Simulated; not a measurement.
## A short convergence ladder for Al2Te5 (Cm, 7 atoms in the cell)

```yaml
crystal:
  lattice:
    - [7.00893, -2.08407, 0.00000]
    - [7.00893, 2.08407, 0.00000]
    - [-6.19677, 0.00000, 8.10187]
  atoms:
    - { symbol: Al, position: [0.37323, 0.37323, 0.60428] }
    - { symbol: Al, position: [0.62950, 0.62950, 0.40189] }
    - { symbol: Te, position: [0.58146, 0.58146, 0.87375] }
    - { symbol: Te, position: [0.41854, 0.41854, 0.12625] }
    - { symbol: Te, position: [0.00000, 0.00000, 0.00000] }
    - { symbol: Te, position: [0.18148, 0.18148, 0.59993] }
    - { symbol: Te, position: [0.81852, 0.81852, 0.40007] }
```

Base method: LDA (PW92), default PAW files made with PBE (plane waves).

Base settings: basis.ecutwfc = 420 eV; kpoints.mp_grid.grid = 5 5 2; hamiltonian.xc = lda; hamiltonian.pseudopotentials = {kind: paw} (the program's default PAW files); scf.occupations.method = fermi_dirac; scf.occupations.width = 0.02 eV.

**The width of Fermi-Dirac smearing**

The mesh stays at the base's, so the ladder's end is converged at best in this setting alone.

Only quantities that move along the ladder and can be compared are tabulated.

| scf.occupations.width | free energy less the last step's (meV/atom) | pressure (GPa) | largest difference of a force vector from the last step's (eV/Å) |
|---|---|---|---|
| 1 eV | -608.01 | 2.21 | 1.006 |
| 0.5 eV | -75.49 | -0.65 | 0.270 |
| 0.2 eV | -1.56 | -1.31 | 0.017 |
| 0.1 eV | 0.00 | -1.33 | 0.000 |

Widest scf.occupations.width that holds the forces within 0.02 eV/Å: not settled: the last two steps still differ by 0.017 eV/Å, over half the tolerance, so the ladder does not show it.

Widest scf.occupations.width that holds the pressure within 1 GPa of the last step, with all finer ones: 0.5 eV; the step before is off by 3.5 GPa.

Widest scf.occupations.width that holds the free energy within 5 meV/atom of the last step, with all finer ones: 0.2 eV; the step before is off by 75 meV/atom.

On the base run: the starting cell comes from a database of computed structures (which also holds hypothetical and non-ambient phases and stackings), without a prior relaxation at this level. Its lattice was rescaled by up to half a per cent. One atom was moved a little off its site on purpose. The program's pressure includes its estimate of the finite-basis (Pulay) stress.

Keys are those of the program.
